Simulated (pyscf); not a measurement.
Structures and frequencies: ωB97X-D3(BJ)/def2-SVP in PySCF.

Task: How much does it cost (ΔH, 298 K, ωB97M-D3(BJ)/def2-TZVP) to split HO–Si(OH)(OH)–CH(F)–F at its C–H bond into HO–Si(OH)(OH)–C•(F)–F + H•?

Result: C–H to HO–Si(OH)(OH)–C•(F)–F + H•: 91.9 kcal/mol. The 7 functionals that were run give +86.7 (PBE) to +91.9 kcal/mol (ωB97M-D3(BJ)). Other isomers of HO–Si(OH)(OH)–C•(F)–F were not searched in full and may lie lower.
